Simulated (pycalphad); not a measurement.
Effect of Sn content in Al-Zn-Sn

Computed with pycalphad from the COST 507 light-alloy database (1999), at 1 atm. The data set is of 1999 and partly superseded. Amounts are mole fractions of atoms.

```csv
alloy,liquidus (K),first solid,solidus (K),phases at 400 K
Al-1.15Zn-0.48Sn (at.%),926,fcc,494,"fcc 1.00, bct (Sn) under 0.01"
Al-1.15Zn-0.96Sn (at.%),923,fcc,494,"fcc 0.99, bct (Sn) 0.01"
Al-1.15Zn-1.92Sn (at.%),918,fcc,494,"fcc 0.98, bct (Sn) 0.02"
Al-1.15Zn-2.88Sn (at.%),912,fcc,494,"fcc 0.97, bct (Sn) 0.03"
Al-1.15Zn-3.84Sn (at.%),908,fcc,494,"fcc 0.96, bct (Sn) 0.04"
Al-1.15Zn-5.76Sn (at.%),899,fcc,494,"fcc 0.94, bct (Sn) 0.06"
```
